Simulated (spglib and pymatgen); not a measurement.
Cs2V4O9: tetragonal, a = 5.7306 Å, b = 5.7306 Å, c = 30.5211 Å, α = 90.00°, β = 90.00°, γ = 90.00°.

Problem. Give the spacings of the planes (-1 2 0) and (1 -1 2) and the angle between them.

Solution. d(-1 2 0) = 2.563 Å, d(1 -1 2) = 3.916 Å, angle between normals 156.5°; both lie in the zone [4 2 -1].

Problem. Compute d for (223) and (131) and their interplanar angle.

Solution. d(223) = 1.987 Å, d(131) = 1.809 Å, angle between normals 27.5°; both lie in the zone [-7 1 4].

Problem. Give the spacings of the planes (2 3 -1) and (-1 2 0) and the angle between them.

Solution. d(2 3 -1) = 1.587 Å, d(-1 2 0) = 2.563 Å, angle between normals 60.3°; both lie in the zone [217].

The structure is the DFT-relaxed one (GGA, GGA+U or r2SCAN) of Materials Project entry mp-28948. By spglib and pymatgen, symprec 0.01 Å.
